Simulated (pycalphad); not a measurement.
Effect of Ta content in Al-Ta

All values are pycalphad results on the COST 507 light-alloy database (1999) (1 atm), not direct measurements. No gas phase is included, though pure Al would boil below 2902 K. The data set is of 1999 and partly superseded. Amounts are mole fractions of atoms. Diffusion is slow at the low end, where real alloys seldom reach equilibrium.

```
alloy             liquidus (K)  first solid  solidus (K)                phases at 950 K
----------------  ------------  -----------  -----------  -----------------------------
Al-30.3Ta (at.%)          1887    AL3M_D022         1827  AL3M_D022 0.65, AL3TA2_L 0.35
Al-40.4Ta (at.%)          1835     AL3TA2_H         1820      AL3TA2_L 0.98, SIGMA 0.02
Al-60.6Ta (at.%)          2214        SIGMA         1881                     SIGMA 1.00
Al-80.8Ta (at.%)          2902          bcc         2270           SIGMA 0.71, bcc 0.29
```

Database names, with the compositions (at.%) that they take in these runs: AL3M_D022: Al 75 Ta 25; AL3TA2_H: Al 60 Ta 40; AL3TA2_L: Al 60 Ta 40; SIGMA: Ta 57-73 Al 27-43.
